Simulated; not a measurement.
## Worked sum: energy of one form of CsPbF3 over another

We look at the energy of one form of CsPbF3 over another. The value is E(A) − E(B), in meV per atom.

A: CsPbF3 (cubic perovskite, Pm-3m), 5 atoms in the cell. Conventional cell: a = b = c = 4.9048 Å, α = β = γ = 90.00°.

B: CsPbF3 (R3c), 10 atoms in the cell; this is a cell from a database of computed structures that this text hasn't matched to a measured one.
```yaml
crystal:
  lattice:
    - [3.47200, 2.00456, 5.57901]
    - [-3.47200, 2.00456, 5.57901]
    - [0.00000, -4.00912, 5.57901]
  atoms:
    - { symbol: Cs, position: [0.75854, 0.75854, 0.75854] }
    - { symbol: Cs, position: [0.25854, 0.25854, 0.25854] }
    - { symbol: Pb, position: [0.00412, 0.00412, 0.00412] }
    - { symbol: Pb, position: [0.50412, 0.50412, 0.50412] }
    - { symbol: F, position: [0.81276, 0.23448, 0.70487] }
    - { symbol: F, position: [0.70487, 0.81276, 0.23448] }
    - { symbol: F, position: [0.23448, 0.70487, 0.81276] }
    - { symbol: F, position: [0.31276, 0.20487, 0.73448] }
    - { symbol: F, position: [0.20487, 0.73448, 0.31276] }
    - { symbol: F, position: [0.73448, 0.31276, 0.20487] }
```

The program with PAW potentials; structures come from PBE relaxations, nuclei static, no net charge. The program runs with its default PAW set. A dispersion term (D3(BJ), or D4 for r2SCAN) was computed beside these levels and is taken off wherever the name lacks it. The runs are scalar-relativistic, without spin-orbit coupling.

Total energies of the cells in eV, at zero smearing width. They compare only within one column; the weights balance every element.

```
cell                          atoms  weight           PBE
----------------------------  -----  ------  ------------
A: CsPbF3 (cubic perovskite)      5      +2  -20006.50339
B: CsPbF3 (R3c)                  10      −1  -40013.05960
```

PBE: 2 × (-20006.50339) − (-40013.05960) = 0.053 eV; dividing by 10 atoms gives 5 meV/atom.

What follows from the PBE value: Against the thermal energy at 300 K, k_BT = 25.9 meV, the difference of 5.3 meV per atom is 0.20 k_BT. To turn the order at 1000 K, where k_BT = 86.2 meV, the higher one would need 0.061 k_B per atom more entropy.
